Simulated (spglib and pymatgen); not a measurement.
```cif
data_Hf2Ir2
_chemical_formula_sum 'Hf2 Ir2'
_space_group_name_H-M_alt 'P21/m'
_space_group_IT_number 11
_space_group_name_Hall '-P 2yb'
_cell_length_a 3.16910
_cell_length_b 4.48287
_cell_length_c 5.30164
_cell_angle_alpha 90.000
_cell_angle_beta 106.383
_cell_angle_gamma 90.000
loop_
_space_group_symop_operation_xyz
  'x, y, z'
  '-x, -y, -z'
  '-x, y+1/2, -z'
  'x, -y+1/2, z'
loop_
_atom_site_label
_atom_site_type_symbol
_atom_site_symmetry_multiplicity
_atom_site_Wyckoff_symbol
_atom_site_fract_x
_atom_site_fract_y
_atom_site_fract_z
_atom_site_occupancy
Hf1 Hf 2 e 0.86244 0.25000 0.21333 1
Ir1 Ir 2 e 0.41298 0.75000 0.31594 1
```

### Question
List the strongest reflections for Cu Kα radiation (λ = 1.54184 Å).

### Answer
Simulated powder pattern, Cu Kα, λ = 1.54184 Å (kinematic, ideal powder, no thermal factors, no anomalous dispersion; the 30 strongest lines at most, above 1 %, up to 2θ = 90°):

| 2θ (°) | d (Å) | I/Imax (%) | hkl |
|---|---|---|---|
| 35.29 | 2.543 | 68 | (002) |
| 35.68 | 2.516 | 88 | (110) |
| 35.93 | 2.499 | 100 | (-1 1 1) |
| 38.55 | 2.336 | 12 | (101) |
| 39.25 | 2.295 | 10.0 | (-1 0 2) |
| 40.23 | 2.241 | 79 | (020) |
| 40.79 | 2.212 | 54 | (012) |
| 43.70 | 2.071 | 67 | (111) |
| 44.34 | 2.043 | 58 | (-1 1 2) |
| 54.58 | 1.682 | 40 | (022) |
| 56.94 | 1.617 | 7.6 | (121) |
| 58.23 | 1.584 | 27 | (-2 0 1) |
| 69.33 | 1.355 | 9.8 | (201) |
| 70.18 | 1.341 | 13 | (130) |
| 70.34 | 1.338 | 15 | (-1 3 1) |
| 70.59 | 1.334 | 9.7 | (-2 0 3) |
| 70.86 | 1.330 | 10 | (103) |
| 71.96 | 1.312 | 9.2 | (-1 0 4) |
| 72.91 | 1.297 | 9.8 | (211) |
| 73.15 | 1.294 | 28 | (-2 2 1) |
| 73.51 | 1.288 | 9.9 | (032) |
| 74.15 | 1.279 | 9.9 | (-2 1 3) |
| 75.54 | 1.259 | 14 | (131) |
| 75.99 | 1.252 | 12 | (-1 3 2) |
| 78.13 | 1.223 | 19 | (014) |
| 83.31 | 1.160 | 12 | (221) |
| 84.51 | 1.147 | 12 | (-2 2 3) |
| 84.76 | 1.144 | 13 | (123) |
| 85.80 | 1.132 | 12 | (-1 2 4) |
| 86.93 | 1.121 | 9.4 | (040) |

The structure is the DFT-relaxed one (GGA, GGA+U or r2SCAN) of Materials Project entry mp-1007786. Worked out with spglib and pymatgen to 0.01 Å.
